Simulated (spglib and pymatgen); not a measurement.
Space group Pnma (No. 62); a = 14.2197 Å, b = 7.8729 Å, c = 6.3363 Å, α = 90.00°, β = 90.00°, γ = 90.00°

| atom | site | symmetry | x | y | z |
|---|---|---|---|---|---|
| Li | 4a | -1 | 0.0000 | 0.0000 | 0.0000 |
| Li | 4c | .m. | 0.4098 | 0.2500 | 0.1266 |
| Li | 8d | 1 | 0.1778 | 0.0046 | 0.1785 |
| Sn | 4c | .m. | 0.0914 | 0.2500 | 0.6427 |
| S | 4c | .m. | 0.0820 | 0.2500 | 0.2655 |
| S | 8d | 1 | 0.3400 | 0.0008 | 0.2873 |
| S | 4c | .m. | 0.0698 | 0.7500 | 0.2356 |

Primitive lattice vectors (Å):
```
14.2197   0.0000   0.0000
 0.0000   7.8729   0.0000
 0.0000   0.0000   6.3362
```

Question: Compute the reciprocal basis b1, b2, b3 (a_i·b_j = 2π δ_ij).

Answer: rows in 1/Å:
```
0.4419  0.0000  0.0000
0.0000  0.7981  0.0000
0.0000  0.0000  0.9916
```

Zone volume 0.3497 Å⁻³.

Question: How many irreducible k-points remain of a Γ-centred 3×4×5 mesh, with time reversal?

Answer: 18 of 60.

Coordinates from mp-1195718 of the Materials Project (computed, not measured). By spglib and pymatgen, symprec 0.01 Å.
